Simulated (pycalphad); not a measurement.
An equivalent pycalphad script:

```python
from pycalphad import Database, equilibrium, calculate, variables as v
import numpy as np
db = Database('COST507.tdb')
comps = ['AL', 'SN', 'ZN', 'VA']
phases = ['BCT_A5', 'FCC_A1', 'HCP_ZN', 'LIQUID']
eq = equilibrium(db, comps, phases, {v.X('SN'): 0.1235, v.X('ZN'): 0.0064, v.T: np.arange(1100, 349, -20), v.P: 101325, v.N: 1}, output=['HM', 'SM'])
```

All values are pycalphad results on the COST 507 light-alloy database (1999) (1 atm), not direct measurements. The data set is of 1999 and partly superseded. Phase fractions are per mole of atoms.

Results at three of the temperatures:

```
T = 1100.00 K, P = 101325 Pa, N = 1 mol of atoms
G = -56588 J/mol, H = 35853 J/mol, S = 84.04 J/(mol K)  (SER reference)
chemical potentials (J/mol): Al -51119, Sn -92374, Zn -109462
phase             fraction      x(Al)      x(Sn)      x(Zn)
LIQUID              1.0000     0.8701     0.1235     0.0064
```

```
T = 700.00 K, P = 101325 Pa, N = 1 mol of atoms
G = -27563 J/mol, H = 12401 J/mol, S = 57.09 J/(mol K)  (SER reference)
chemical potentials (J/mol): Al -24904, Sn -44960, Zn -53324
phase             fraction      x(Al)      x(Sn)      x(Zn)
FCC_A1              0.8533     0.9945   0.000673     0.0049
LIQUID              0.1467     0.1467     0.8380     0.0153
```

```
T = 520.00 K, P = 101325 Pa, N = 1 mol of atoms
G = -18090 J/mol, H = 6861 J/mol, S = 47.98 J/(mol K)  (SER reference)
chemical potentials (J/mol): Al -16443, Sn -28883, Zn -33694
phase             fraction      x(Al)      x(Sn)      x(Zn)
FCC_A1              0.8716     0.9947   5.57e-05     0.0052
LIQUID              0.1284     0.0240     0.9617     0.0142
```

Changes of the phase set, refined by bisection:

```csv
T (K),phases above,phases below
880.4,liquid,fcc + liquid
498.6,fcc + liquid,bct (Sn) + fcc + liquid
497.3,bct (Sn) + fcc + liquid,bct (Sn) + fcc
```

FCC_A1 is fcc.
